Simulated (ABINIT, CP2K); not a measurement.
An ABINIT input for a self-consistent single point of Li₂S (P1, 3 atoms in the cell) (DFT, PBE, plane waves, norm-conserving pseudopotentials (PseudoDojo nc-sr-05 PBE standard)):

```
# Li2S, PseudoDojo nc-sr-05 PBE standard
pp_dirpath "./"
pseudos "Li.upf, S.upf"
acell 3*1.0
rprim
         0.0000000000    5.2965243821    5.2965243821
         5.2965243821    0.0000000000    5.2965243821
         5.2965243821    5.2965243821    0.0000000000
natom 3
ntypat 2
znucl 3 16
typat 1 1 2
xcart
         2.5143872408    2.6924563905    2.4669303823
         7.8820651314    7.7344139212    7.8971019641
         0.1965963920    0.1661784525    0.2290164178
ecut 37
ixc 11
occopt 3
tsmear 0.02 eV
nband 11
kptopt 1
ngkpt 5 5 5
nshiftk 1
shiftk 0 0 0
nstep 80
tolvrs 1.0e-12
prtwf 0
prtden 0
enunit 2
```

**Question.** Give the CP2K input for the same structure, mesh, smearing and functional.

**Answer.** One input that does it (others would too):

```
&GLOBAL
  PROJECT li2s
  RUN_TYPE ENERGY_FORCE
  PRINT_LEVEL MEDIUM
&END GLOBAL
&FORCE_EVAL
  METHOD Quickstep
  STRESS_TENSOR ANALYTICAL
  &DFT
    BASIS_SET_FILE_NAME BASIS_MOLOPT
    POTENTIAL_FILE_NAME GTH_POTENTIALS
    &QS
      METHOD GPW
      EPS_DEFAULT 1E-10
    &END QS
    &MGRID
      CUTOFF 400
      REL_CUTOFF 40
      NGRIDS 5
    &END MGRID
    &SCF
      SCF_GUESS ATOMIC
      EPS_SCF 1E-6
      MAX_SCF 100
      ADDED_MOS 4
      &DIAGONALIZATION
        ALGORITHM STANDARD
      &END DIAGONALIZATION
      &MIXING
        METHOD BROYDEN_MIXING
        ALPHA 0.3
        NBUFFER 12
        BETA 1.5
      &END MIXING
      &SMEAR ON
        METHOD FERMI_DIRAC
        ELECTRONIC_TEMPERATURE [K] 232.09
      &END SMEAR
    &END SCF
    &KPOINTS
      SCHEME MONKHORST-PACK 5 5 5
    &END KPOINTS
    &XC
      &XC_FUNCTIONAL PBE
      &END XC_FUNCTIONAL
    &END XC
    &PRINT
      &MO
        EIGENVALUES T
        OCCUPATION_NUMBERS T
        NDIGITS 8
        FILENAME mo
        &EACH
          QS_SCF 0
        &END EACH
        ADD_LAST NUMERIC
      &END MO
      &MULLIKEN ON
      &END MULLIKEN
    &END PRINT
  &END DFT
  &SUBSYS
    &CELL
      A 3.96375800 0.00000000 0.00000000
      B 1.98187900 3.43271500 0.00000000
      C 1.98187900 1.14423800 3.23639500
      PERIODIC XYZ
    &END CELL
    &COORD
      Li       1.93056419     1.03767304     0.83710004
      Li       5.84907589     3.44076104     2.35842900
      S        0.14787592     0.09851892     0.04086596
    &END COORD
    &KIND Li
      BASIS_SET DZVP-MOLOPT-SR-GTH-q3
      POTENTIAL GTH-PBE-q3
    &END KIND
    &KIND S
      BASIS_SET DZVP-MOLOPT-SR-GTH-q6
      POTENTIAL GTH-PBE-q6
    &END KIND
  &END SUBSYS
  &PRINT
    &FORCES ON
    &END FORCES
    &STRESS_TENSOR ON
    &END STRESS_TENSOR
  &END PRINT
&END FORCE_EVAL
```

Basis, cutoffs, solver keys and any potentials are the target program's own. This input uses DFT PBE, GPW, DZVP-MOLOPT-SR-GTH basis, GTH-PBE potentials (GTH_POTENTIALS).

The starting cell has typed, rounded lattice constants, without a prior relaxation at this level. Its atoms were displaced at random from the sites of space group no. 225. For this run, on top of that: lattice scaled by 0.98.
